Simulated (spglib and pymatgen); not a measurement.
Consider the following.

```cif
data_NiSi3Tb3
_chemical_formula_sum 'Tb3 Si3 Ni1'
_space_group_name_H-M_alt 'P 1'
_space_group_IT_number 1
_cell_length_a 9.18715
_cell_length_b 9.18715
_cell_length_c 9.18715
_cell_angle_alpha 155.267
_cell_angle_beta 153.867
_cell_angle_gamma 36.289
loop_
_space_group_symop_operation_xyz
  'x, y, z'
loop_
_atom_site_label
_atom_site_type_symbol
_atom_site_fract_x
_atom_site_fract_y
_atom_site_fract_z
_atom_site_occupancy
Tb1 Tb 0.81500 0.31500 0.50000 1
Tb2 Tb 0.18178 0.68178 0.50000 1
Tb3 Tb 0.00073 0.00073 0.00000 1
Si1 Si 0.63772 0.13772 0.50000 1
Si2 Si 0.35650 0.85650 0.50000 1
Si3 Si 0.44068 0.44068 0.00000 1
Ni1 Ni 0.56759 0.56759 0.00000 1
```

Task: Determine the space group and list the independent atoms.

Result: Orthorhombic, point group mm2, Pearson symbol oI14; the primitive cell holds 7 atoms. Sites, in one of the equivalent choices of origin:

Space group Imm2 (No. 44); a = 3.935 Å, b = 4.154 Å, c = 17.461 Å, α = β = γ = 90.00°

```
atom  site  symmetry       x       y       z
----  ----  --------  ------  ------  ------
Tb      2b       mm2  0.5000  0.0000  0.1850
Tb      2b       mm2  0.0000  0.5000  0.3182
Tb      2a       mm2  0.0000  0.0000  0.9993
Si      2b       mm2  0.5000  0.0000  0.3623
Si      2b       mm2  0.0000  0.5000  0.1435
Si      2a       mm2  0.0000  0.0000  0.5593
Ni      2a       mm2  0.0000  0.0000  0.4324
```

Structure: Materials Project mp-1217636, relaxed with DFT. (spglib and pymatgen; tolerance 0.01 Å.)
